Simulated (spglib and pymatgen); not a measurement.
Y(PdO2)2: a form to analyse

```cif
data_O16Pd8Y4
_chemical_formula_sum 'Y4 Pd8 O16'
_space_group_name_H-M_alt 'I41/a :1'
_space_group_IT_number 88
_space_group_name_Hall 'I 4bw -1bw'
_cell_length_a 5.74612
_cell_length_b 5.74612
_cell_length_c 10.00656
_cell_angle_alpha 90.000
_cell_angle_beta 90.000
_cell_angle_gamma 90.000
loop_
_space_group_symop_operation_xyz
  'x, y, z'
  '-y, x+1/2, z+1/4'
  '-x+1/2, -y+1/2, z+1/2'
  'y+1/2, -x, z+3/4'
  '-x, -y+1/2, -z+1/4'
  'y, -x, -z'
  'x+1/2, y, -z+3/4'
  '-y+1/2, x+1/2, -z+1/2'
  'x+1/2, y+1/2, z+1/2'
  '-y+1/2, x, z+3/4'
  '-x, -y, z'
  'y, -x+1/2, z+1/4'
  '-x+1/2, -y, -z+3/4'
  'y+1/2, -x+1/2, -z+1/2'
  'x, y+1/2, -z+1/4'
  '-y, x, -z'
loop_
_atom_site_label
_atom_site_type_symbol
_atom_site_symmetry_multiplicity
_atom_site_Wyckoff_symbol
_atom_site_fract_x
_atom_site_fract_y
_atom_site_fract_z
_atom_site_occupancy
Y1 Y 4 a 0.00000 0.00000 0.00000 1
Pd1 Pd 8 d 0.25000 0.00000 0.37500 1
O1 O 16 f 0.18985 0.15587 0.19778 1
```

Compute the powder pattern for neutron radiation (λ = 1.5401 Å).

Simulated powder pattern, neutron, λ = 1.5401 Å (kinematic, ideal powder, no thermal factors, coherent scattering alone; the 30 strongest lines at most, above 1 %, up to 2θ = 90°):

```csv
2θ (°),I/Imax (%),hkl
28.26,4.3,(112)
30.96,4.1,(103)
36.01,15,(202)
36.04,100,(211)
42.38,39,(114)
44.45,9.8,(213)
48.09,38,(105)
48.30,8.4,(222)
53.60,48,(132)+(312)
55.24,51,(303)
58.38,4.3,(125)+(215)
58.46,34,(224)
58.59,21,(321)+(231)
59.88,6.8,(116)
64.54,16,(206)
64.76,12,(323)+(233)
64.83,4.7,(400)
67.82,16,(411)+(141)
72.18,4.2,(332)
73.37,10,(226)
73.57,22,(143)+(413)
73.64,12,(420)+(240)
76.11,29,(127)+(217)
76.29,9.4,(325)+(235)
76.45,36,(242)+(422)
84.36,17,(208)
84.47,5.5,(307)
84.65,9.4,(415)+(145)
84.71,8.3,(424)+(244)
84.83,8.0,(431)+(501)
```

Coordinates from mp-15053 of the Materials Project (computed, not measured). Analysis: spglib and pymatgen, 0.01 Å.
